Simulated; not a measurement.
Subject: the energy change from cell B to cell A (net 1 Si added, other atoms rearranged). Reaction: cell B + Si (diamond) → cell A. A negative value means that the right-hand side lies lower.

Cell A: a cell of composition Si41, 2.29 g/cm³, strained in plane, with a, b and their angle held at those of Si (diamond, Fd-3m); spin state with PBE: run without spin, k-point mesh 4×3×2.
```
Si
1.0
    5.46957    -0.00010     0.03829
   -0.00016     8.64825     0.04510
    0.12243     0.09120    17.62144
Si
41
Direct
  0.25101   0.59410   0.17505
  0.28564   0.99317   0.27257
  0.27729   0.79733   0.46416
  0.50609   0.40121   0.12519
  0.50780   0.58988   0.41905
  0.80251   0.89978   0.12520
  0.77906   0.29458   0.21685
  0.00787   0.68886   0.07277
  0.05225   0.09499   0.17377
  0.02350   0.88561   0.36574
  0.01123   0.29473   0.47974
  0.65919   0.54830   0.02373
  0.75913   0.69183   0.31942
  0.79574   0.09795   0.41041
  0.01011   0.49178   0.27388
  0.30679   0.18979   0.07200
  0.25557   0.39279   0.37234
  0.65969   0.04688   0.02295
  0.52122   0.79393   0.21750
  0.52010   0.20078   0.31900
  0.05951   0.40945   0.67847
  0.03292   0.00394   0.77283
  0.01271   0.19172   0.97418
  0.80961   0.60351   0.62656
  0.81207   0.40566   0.92212
  0.52533   0.11255   0.63189
  0.55713   0.70368   0.72596
  0.31003   0.31720   0.57541
  0.29510   0.90012   0.67875
  0.26561   0.10084   0.87221
  0.31088   0.69193   0.97488
  0.66425   0.45388   0.52417
  0.53948   0.30267   0.83049
  0.51573   0.90407   0.92076
  0.30851   0.50391   0.77506
  0.05101   0.80753   0.57885
  0.06637   0.60189   0.87301
  0.85187   0.04371   0.54942
  0.79040   0.21072   0.72775
  0.79719   0.80209   0.82800
  0.44318   0.04246   0.48736
```

Cell B: a cell of composition Si40, 2.26 g/cm³, strained in plane, with a, b and their angle held at those of Si (diamond, Fd-3m); spin state with PBE: run without spin, k-point mesh 4×3×2.
```
Si
1.0
    5.46971     0.00000     0.00000
    0.00000     8.64837     0.00000
    0.00000     0.00000    17.43731
Si
40
Cartesian
  1.46699   5.18587   3.09495
  1.69216   8.64834   4.79514
  1.72241   6.98907   8.29180
  2.82914   3.48482   2.23651
  2.82907   5.16353   7.35376
  4.46387   7.80901   2.23650
  4.31653   2.58181   3.88427
  0.10080   5.98345   1.29843
  0.35624   0.86175   3.09500
  0.35620   7.78664   6.49531
  0.10071   2.66496   8.29182
  3.64652   4.73037   0.43583
  4.31652   6.06656   5.70605
  4.46380   0.83937   7.35377
  0.13107   4.32418   4.79515
  1.72252   1.65923   1.29850
  1.46697   3.46245   6.49533
  3.64652   0.40620   0.43580
  2.97640   6.90594   3.88420
  2.97638   1.74238   5.70608
  0.35625   3.46249  11.81360
  0.13107   0.00002  13.51379
  0.10082   1.65929  17.01046
  4.46380   5.16354  10.95516
  4.46387   3.48483  16.07242
  2.82907   0.83935  10.95516
  2.97641   6.06655  12.60293
  1.72243   2.66492  10.01709
  1.46700   7.78661  11.81365
  1.46704   0.86172  15.21397
  1.72253   5.98341  17.01048
  3.64642   3.91800   9.15449
  2.97642   2.58181  14.42471
  2.82914   7.80900  16.07243
  1.69216   4.32418  13.51380
  0.10071   6.98913  10.01715
  0.35627   5.18591  15.21399
  3.64642   8.24216   9.15445
  4.31654   1.74242  12.60285
  4.31656   6.90599  14.42474
```

Reference: Si (diamond, Fd-3m), 2 atoms in the cell, the relaxed perfect crystal repeated, atoms not moved again, k-point mesh 4×3×25 on the run's own vectors.

Plane-wave PAW calculations with the program, its PAW set soft_1, cutoff 420 eV, 500 eV for r2SCAN. The structures are at rest with PBE, within the held lattices; other levels are single points on them. HSE06 runs on coarser k-point meshes, mended by the PBE difference between the two meshes. Neutral cells; Fermi-Dirac smearing of at most 0.05 eV in the solids, energies taken to zero width. The lattices are those relaxed with PBE or held as stated, so at other levels the solids can be strained, which adds to the spread. Larger cells are relaxed from a start prepared with the learned potential CHGNet, on a coarser mesh till forces fall under 0.03 eV/Å, which some starts already meet. A dispersion term (D3(BJ), or D4 for r2SCAN) was computed beside these levels and is taken off wherever the name lacks it. Space groups of crystals are read within 0.01 Å. Nuclei at rest; no vibrational terms. Cells are local rest points, mostly with their start's symmetry. No correction for cell size. Cell B has symmetry Pcca within 0.02 Å and got no random move, so less symmetric positions, which may lie lower, weren't tried.

What is the computed value (PBE)?

2.12 eV, for cell B + Si (diamond) → cell A.

List the value at the remaining levels and say how far they part.


```tsv
Method	value (eV)	less PBE
r2SCAN	2.50	0.38
HSE06	2.56	0.44
```

The levels shown span 0.44 eV, from PBE (2.12) to HSE06 (2.56).
